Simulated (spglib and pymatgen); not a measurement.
**NaLa₆OsI₁₂ in R-3**

```cif
data_I36La18Na3Os3
_chemical_formula_sum 'Na3 La18 Os3 I36'
_space_group_name_H-M_alt 'R-3 :H'
_space_group_IT_number 148
_space_group_name_Hall '-R 3'
_cell_length_a 16.39607
_cell_length_b 16.39607
_cell_length_c 11.26764
_cell_angle_alpha 90.000
_cell_angle_beta 90.000
_cell_angle_gamma 120.000
loop_
_atom_site_label
_atom_site_type_symbol
_atom_site_symmetry_multiplicity
_atom_site_Wyckoff_symbol
_atom_site_fract_x
_atom_site_fract_y
_atom_site_fract_z
_atom_site_occupancy
Na1 Na 3 a 0.00000 0.00000 0.00000 1
La1 La 18 f 0.11636 0.16070 0.35109 1
Os1 Os 3 b 0.00000 0.00000 0.50000 1
I1 I 18 f 0.17873 0.04972 0.16953 1
I2 I 18 f 0.02197 0.43490 0.16239 1
```

Q: State what symmetry allows for the dielectric, piezoelectric and elastic tensors.

A: 
| Item | Value |
|---|---|
| Point group | -3 |
| Centre of inversion | yes |
| Chiral (Sohncke) group | no |
| Spontaneous polarisation | forbidden |
| Dielectric tensor | 2 independent; non-zero ε11, ε22, ε33 |
| Piezoelectric tensor | all zero |
| Elastic tensor | 7 independent; non-zero C11, C12, C13, C14, C15, C22, C23, C24, C25, C33, C44, C46, C55, C56, C66 |

(Cartesian frame: a along x, b in the xy plane; Voigt indices.)

Structure: Materials Project mp-569905, relaxed with DFT. Worked out with spglib and pymatgen to 0.01 Å.
